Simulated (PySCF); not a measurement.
disilene (H4Si2), singlet, at a GFN2-xTB geometry; PySCF with CAMB3LYP/def2-SVPD, polarisability by finite fields.

Here is a job for PySCF.
```python
from pyscf import gto, scf, dft

mol = gto.Mole()
mol.atom = '''
    Si   -1.06301838   -0.00106828    0.27946208
    Si    1.06301838    0.00106828   -0.27946208
    H    -1.93108315    1.06430371   -0.23947154
    H    -1.84942813   -1.22265888    0.06238573
    H     1.93108315   -1.06430371    0.23947154
    H     1.84942813    1.22265888   -0.06238573
'''
mol.basis = 'def2-svpd'
mol.verbose = 4
mol.build()

mf = dft.RKS(mol)
mf.xc = 'camb3lyp'
mf.conv_tol = 1e-11
mf.kernel()
h0, z, done = mf.get_hcore(), mol.intor('int1e_r')[2], []
def energy(F):
    f = mf.copy()
    f.scf_summary = {}
    f.get_hcore = lambda *a: h0 + F * z
    e = f.kernel(mf.make_rdm1())
    done.append(f.converged)
    return e
F = 0.05
alpha = -(energy(F) + energy(-F) - 2 * mf.e_tot) / F**2
print('alpha_zz =', alpha)
```

### Question
Write the output that PySCF gives for this input, abridged.

### Answer

```
PySCF version 2.14.0

[INPUT] verbose = 4
[INPUT] num. atoms = 6
[INPUT] num. electrons = 32
[INPUT] charge = 0
[INPUT] spin (= nelec alpha-beta = 2S) = 0
[INPUT] symmetry False subgroup None
[INPUT] Mole.unit = angstrom
[INPUT] Symbol           X                Y                Z      unit          X                Y                Z       unit  Magmom
[INPUT]  1 Si    -1.063018380000  -0.001068280000   0.279462080000 AA   -2.008813603579  -0.002018756624   0.528106793401 Bohr   0.0
[INPUT]  2 Si     1.063018380000   0.001068280000  -0.279462080000 AA    2.008813603579   0.002018756624  -0.528106793401 Bohr   0.0
[INPUT]  3 H     -1.931083150000   1.064303710000  -0.239471540000 AA   -3.649218277262   2.011242525259  -0.452535625228 Bohr   0.0
[INPUT]  4 H     -1.849428130000  -1.222658880000   0.062385730000 AA   -3.494912652767  -2.310490426967   0.117891943781 Bohr   0.0
[INPUT]  5 H      1.931083150000  -1.064303710000   0.239471540000 AA    3.649218277262  -2.011242525259   0.452535625228 Bohr   0.0
[INPUT]  6 H      1.849428130000   1.222658880000  -0.062385730000 AA    3.494912652767   2.310490426967  -0.117891943781 Bohr   0.0

nuclear repulsion = 77.6577498000103
number of shells = 36
number of NR pGTOs = 124
number of NR cGTOs = 80
basis = def2-svpd
ecp = {}

******** <class 'pyscf.dft.rks.RKS'> ********
method = RKS
initial guess = minao
damping factor = 0
level_shift factor = 0
DIIS = <class 'pyscf.scf.diis.CDIIS'>
diis_start_cycle = 1
diis_space = 8
diis_damp = 0
SCF conv_tol = 1e-11
SCF conv_tol_grad = None
SCF max_cycles = 50
direct_scf = True
direct_scf_tol = 1e-13
XC library pyscf.dft.libxc version 7.1.2
    S. Lehtola, C. Steigemann, M. J. T. Oliveira, and M. A. L. Marques,  SoftwareX 7, 1–5 (2018)
XC functionals = camb3lyp
    T. Yanai, D. P. Tew, and N. C. Handy,  Chem. Phys. Lett. 393, 51 (2004)
radial grids:
    Treutler-Ahlrichs [JCP 102, 346 (1995); DOI:10.1063/1.469408] (M4) radial grids

becke partition: Becke, JCP 88, 2547 (1988); DOI:10.1063/1.454033
pruning grids: <function nwchem_prune>
grids dens level: 3
symmetrized grids: False
atomic radii adjust function: <function treutler_atomic_radii_adjust>
small_rho_cutoff = 0
Set gradient conv threshold to 3.16228e-06
Initial guess from minao.
tot grids = 77592
init E= -580.957667463619
  HOMO = -0.218175568131083  LUMO = -0.0964430631115172  gap/eV = 3.31251
cycle= 1 E= -581.122877852783  delta_E= -0.165  |g|= 0.115  |ddm|= 2.24
  HOMO = -0.279535632218316  LUMO = -0.0668013218076142  gap/eV = 5.78880
cycle= 2 E= -581.128502396303  delta_E= -0.00562  |g|= 0.0339  |ddm|= 0.277
  HOMO = -0.26658901015059  LUMO = -0.055027269184011  gap/eV = 5.75689
cycle= 3 E= -581.129014541678  delta_E= -0.000512  |g|= 0.0115  |ddm|= 0.11
  HOMO = -0.269608299709816  LUMO = -0.0566010779400785  gap/eV = 5.79622
cycle= 4 E= -581.129077572418  delta_E= -6.3e-05  |g|= 0.00192  |ddm|= 0.0287
  HOMO = -0.269443837701615  LUMO = -0.0565954037872536  gap/eV = 5.79190
cycle= 5 E= -581.129079709732  delta_E= -2.14e-06  |g|= 0.000277  |ddm|= 0.0048
  HOMO = -0.269469619321015  LUMO = -0.0565695804220785  gap/eV = 5.79331
cycle= 6 E= -581.129079830753  delta_E= -1.21e-07  |g|= 3.69e-05  |ddm|= 0.00171
  HOMO = -0.269469406012774  LUMO = -0.0565636627760773  gap/eV = 5.79346
cycle= 7 E= -581.129079832942  delta_E= -2.19e-09  |g|= 5.17e-06  |ddm|= 0.000184
  HOMO = -0.269470367752744  LUMO = -0.0565643145902652  gap/eV = 5.79347
cycle= 8 E= -581.129079832986  delta_E= -4.45e-11  |g|= 1.25e-06  |ddm|= 1.79e-05
  HOMO = -0.269470351294641  LUMO = -0.0565642451533304  gap/eV = 5.79347
cycle= 9 E= -581.129079832988  delta_E= -1.71e-12  |g|= 2.81e-07  |ddm|= 5.58e-06
  HOMO = -0.269470348368539  LUMO = -0.0565642405580387  gap/eV = 5.79347
Extra cycle  E= -581.129079832987  delta_E= 1.36e-12  |g|= 1.07e-07  |ddm|= 8.26e-07
converged SCF energy = -581.129079832987

******** <class 'pyscf.dft.rks.RKS'> ********
method = RKS
initial guess = minao
damping factor = 0
level_shift factor = 0
DIIS = <class 'pyscf.scf.diis.CDIIS'>
diis_start_cycle = 1
diis_space = 8
diis_damp = 0
SCF conv_tol = 1e-11
SCF conv_tol_grad = None
SCF max_cycles = 50
direct_scf = True
direct_scf_tol = 1e-13
XC library pyscf.dft.libxc version 7.1.2
    S. Lehtola, C. Steigemann, M. J. T. Oliveira, and M. A. L. Marques,  SoftwareX 7, 1–5 (2018)
XC functionals = camb3lyp
    T. Yanai, D. P. Tew, and N. C. Handy,  Chem. Phys. Lett. 393, 51 (2004)
radial grids:
    Treutler-Ahlrichs [JCP 102, 346 (1995); DOI:10.1063/1.469408] (M4) radial grids

becke partition: Becke, JCP 88, 2547 (1988); DOI:10.1063/1.454033
pruning grids: <function nwchem_prune>
grids dens level: 3
symmetrized grids: False
atomic radii adjust function: <function treutler_atomic_radii_adjust>
small_rho_cutoff = 0
Overwritten attributes  get_hcore  of <class 'pyscf.dft.rks.RKS'>
Set gradient conv threshold to 3.16228e-06
init E= -581.129079832989
  HOMO = -0.290968636003638  LUMO = -0.113699988766022  gap/eV = 4.82373
cycle= 1 E= -581.18245299049  delta_E= -0.0534  |g|= 0.238  |ddm|=  3.3
  HOMO = -0.288078478905944  LUMO = -0.105730797408529  gap/eV = 4.96193
cycle= 2 E= -581.185412595583  delta_E= -0.00296  |g|= 0.222  |ddm|= 1.95
  HOMO = -0.294682866662335  LUMO = -0.0995767475079812  gap/eV = 5.30911
cycle= 3 E= -581.209543044385  delta_E= -0.0241  |g|= 0.0262  |ddm|= 1.01
  HOMO = -0.296669015092952  LUMO = -0.10076036385809  gap/eV = 5.33095
cycle= 4 E= -581.209885195093  delta_E= -0.000342  |g|= 0.00548  |ddm|= 0.405
  HOMO = -0.297598208058599  LUMO = -0.100483723550151  gap/eV = 5.36376
cycle= 5 E= -581.209920881525  delta_E= -3.57e-05  |g|= 0.00144  |ddm|= 0.325
  HOMO = -0.297279605516542  LUMO = -0.100412916983262  gap/eV = 5.35702
cycle= 6 E= -581.209923178757  delta_E= -2.3e-06  |g|= 0.000425  |ddm|= 0.0822
  HOMO = -0.297337429355622  LUMO = -0.100487668426953  gap/eV = 5.35655
cycle= 7 E= -581.209923391592  delta_E= -2.13e-07  |g|= 0.000111  |ddm|= 0.0203
  HOMO = -0.297326847007894  LUMO = -0.100480599251308  gap/eV = 5.35646
cycle= 8 E= -581.209923401622  delta_E= -1e-08  |g|= 3.79e-05  |ddm|= 0.00165
  HOMO = -0.29733377309817  LUMO = -0.100481304301522  gap/eV = 5.35663
cycle= 9 E= -581.209923402805  delta_E= -1.18e-09  |g|= 6.25e-06  |ddm|= 0.000249
  HOMO = -0.29733249663406  LUMO = -0.100480659728969  gap/eV = 5.35661
cycle= 10 E= -581.209923402849  delta_E= -4.32e-11  |g|= 9.8e-07  |ddm|= 8.36e-05
  HOMO = -0.297332661780449  LUMO = -0.100480776869217  gap/eV = 5.35661
cycle= 11 E= -581.209923402849  delta_E= -6.82e-13  |g|= 3.84e-07  |ddm|= 2.24e-05
  HOMO = -0.297332617589336  LUMO = -0.100480761577731  gap/eV = 5.35661
Extra cycle  E= -581.209923402845  delta_E= 4.77e-12  |g|= 2.41e-07  |ddm|= 4.29e-06
converged SCF energy = -581.209923402845

******** <class 'pyscf.dft.rks.RKS'> ********
method = RKS
initial guess = minao
damping factor = 0
level_shift factor = 0
DIIS = <class 'pyscf.scf.diis.CDIIS'>
diis_start_cycle = 1
diis_space = 8
diis_damp = 0
SCF conv_tol = 1e-11
SCF conv_tol_grad = None
SCF max_cycles = 50
direct_scf = True
direct_scf_tol = 1e-13
XC library pyscf.dft.libxc version 7.1.2
    S. Lehtola, C. Steigemann, M. J. T. Oliveira, and M. A. L. Marques,  SoftwareX 7, 1–5 (2018)
XC functionals = camb3lyp
    T. Yanai, D. P. Tew, and N. C. Handy,  Chem. Phys. Lett. 393, 51 (2004)
radial grids:
    Treutler-Ahlrichs [JCP 102, 346 (1995); DOI:10.1063/1.469408] (M4) radial grids

becke partition: Becke, JCP 88, 2547 (1988); DOI:10.1063/1.454033
pruning grids: <function nwchem_prune>
grids dens level: 3
symmetrized grids: False
atomic radii adjust function: <function treutler_atomic_radii_adjust>
small_rho_cutoff = 0
Set gradient conv threshold to 3.16228e-06
init E= -581.129079832987
  HOMO = -0.290968636003643  LUMO = -0.11369998876783  gap/eV = 4.82373
cycle= 1 E= -581.182452990491  delta_E= -0.0534  |g|= 0.238  |ddm|=  3.3
  HOMO = -0.288078478906172  LUMO = -0.105730797408615  gap/eV = 4.96193
cycle= 2 E= -581.185412595586  delta_E= -0.00296  |g|= 0.222  |ddm|= 1.95
  HOMO = -0.294682866662415  LUMO = -0.0995767475074469  gap/eV = 5.30911
cycle= 3 E= -581.209543044386  delta_E= -0.0241  |g|= 0.0262  |ddm|= 1.01
  HOMO = -0.296669015092873  LUMO = -0.10076036385746  gap/eV = 5.33095
cycle= 4 E= -581.209885195093  delta_E= -0.000342  |g|= 0.00548  |ddm|= 0.405
  HOMO = -0.297598208058539  LUMO = -0.100483723550108  gap/eV = 5.36376
cycle= 5 E= -581.209920881524  delta_E= -3.57e-05  |g|= 0.00144  |ddm|= 0.325
  HOMO = -0.29727960551661  LUMO = -0.100412916984288  gap/eV = 5.35702
cycle= 6 E= -581.209923178758  delta_E= -2.3e-06  |g|= 0.000425  |ddm|= 0.0822
  HOMO = -0.297337429355836  LUMO = -0.100487668427599  gap/eV = 5.35655
cycle= 7 E= -581.209923391592  delta_E= -2.13e-07  |g|= 0.000111  |ddm|= 0.0203
  HOMO = -0.297326847008001  LUMO = -0.100480599251963  gap/eV = 5.35646
cycle= 8 E= -581.209923401619  delta_E= -1e-08  |g|= 3.79e-05  |ddm|= 0.00165
  HOMO = -0.297333773098282  LUMO = -0.100481304302052  gap/eV = 5.35663
cycle= 9 E= -581.209923402803  delta_E= -1.18e-09  |g|= 6.25e-06  |ddm|= 0.000249
  HOMO = -0.297332496633943  LUMO = -0.100480659727765  gap/eV = 5.35661
cycle= 10 E= -581.209923402847  delta_E= -4.41e-11  |g|= 9.8e-07  |ddm|= 8.36e-05
  HOMO = -0.297332661780092  LUMO = -0.10048077686713  gap/eV = 5.35661
cycle= 11 E= -581.209923402849  delta_E= -2.05e-12  |g|= 3.84e-07  |ddm|= 2.24e-05
  HOMO = -0.297332617588881  LUMO = -0.100480761576183  gap/eV = 5.35661
Extra cycle  E= -581.209923402847  delta_E= 1.82e-12  |g|= 2.41e-07  |ddm|= 4.29e-06
converged SCF energy = -581.209923402847
alpha_zz = 64.67485588736962
```
